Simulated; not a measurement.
# A series of runs on Sr₂FeBiO₆ (P1, 10 atoms in the cell)

```
Sr2FeBiO6
1.0
    0.00000     4.11018     4.11018
    4.11018     0.00000     4.11018
    4.11018     4.11018     0.00000
Sr Fe Bi O
2 1 1 6
Cartesian
  2.07491   2.03864   2.07493
  6.17050   6.17849   6.15686
  4.13581   4.09091   4.11582
  0.00473   0.01976   0.01386
  2.06327   4.10507   4.15252
  6.11959   4.12159   4.09566
  4.13326   2.03543   4.07828
  4.10035   6.16520   4.09894
  4.09988   4.10768   2.04408
  4.08929   4.12883   6.16066
```
Moments meant for the start (each program seeds them in its own way; μB, in the order of the atoms Sr Sr Fe Bi O O O O O O): 0.0 0.0 4.0 0.0 0.0 0.0 0.0 0.0 0.0 0.0.

Base run A: PBEsol, default PAW files made with PBE, self-consistent single point.

Its settings: basis.ecutwfc = 30.9 Ry; kpoints.mp_grid.grid = 3 3 3; hamiltonian.xc = pbesol; hamiltonian.pseudopotentials = {kind: paw} (the program's default PAW files); magnetization.spin_polarized = true; scf.occupations.method = methfessel_paxton; scf.occupations.width = 0.0037 Ry.

The starting cell was generated: these elements placed on a structure prototype, without a prior relaxation; it need not be a known phase or ordering of this composition. Its atoms were displaced at random. With one magnetic atom in the cell only a parallel order is possible. In the base run, with a pressure of about -4 GPa the cell is away from its equilibrium volume at this level. In the base run, forces exceed 1 eV/Å. The program's pressure includes its estimate of the finite-basis (Pulay) stress. Without a gap this mesh is coarse (it stands for a supercell whose shortest vector is 17 Å).

ΔF is the free energy per atom less that of run A. 

Run A gave: pressure (GPa) -4.20; largest force (eV/Å) 2.215; size of the net moment (μB/atom) 0.45; TS (meV/atom) 0.0.

Runs:
- B: scf.occupations.width = 0.0001 Ry
- C: scf.occupations.width = 0.0007 Ry
- D: scf.occupations.width = 0.0018 Ry
- E: scf.occupations.width = 0.0073 Ry
- F: scf.occupations.width = 0.011 Ry
- G: scf.occupations.width = 0.0147 Ry
- H: scf.occupations.width = 0.022 Ry
- I: scf.occupations.width = 0.0367 Ry
- J: scf.occupations.width = 0.0588 Ry

Q: What does run D change against A?

A: The free energy stays essentially unchanged (within 1 meV/atom), the pressure moves little (-4.20 to -4.21 GPa), the largest force goes from 2.215 to 2.202 eV/Å and the size of the net moment moves little (0.45 to 0.46 μB/atom).

Q: What does run E change against A?

A: The free energy hardly moves (within 1 meV/atom), the pressure moves little (-4.20 to -4.23 GPa), the largest force goes from 2.215 to 2.132 eV/Å and the size of the net moment hardly changes (0.45 to 0.46 μB/atom).

| run | ΔF (meV/atom) | pressure (GPa) | largest force (eV/Å) | size of the net moment (μB/atom) | TS (meV/atom) |
|---|---|---|---|---|---|
| A | 0.00 | -4.20 | 2.215 | 0.45 | 0.0 |
| B | 0.63 | -4.35 | 1.851 | 0.50 | 0.0 |
| C | 0.14 | -4.25 | 2.070 | 0.47 | 0.0 |
| D | 0.00 | -4.21 | 2.202 | 0.46 | 0.0 |
| E | -0.04 | -4.23 | 2.132 | 0.46 | 0.2 |
| F | -0.20 | -4.25 | 2.074 | 0.47 | 0.5 |
| G | -0.31 | -4.23 | 2.057 | 0.48 | 0.2 |
| H | -0.12 | -4.14 | 2.080 | 0.48 | -1.4 |
| I | 1.66 | -4.23 | 2.077 | 0.48 | -6.0 |
| J | 6.2 | -5.17 | 2.115 | 0.45 | -18.4 |

Keys are those of the program.
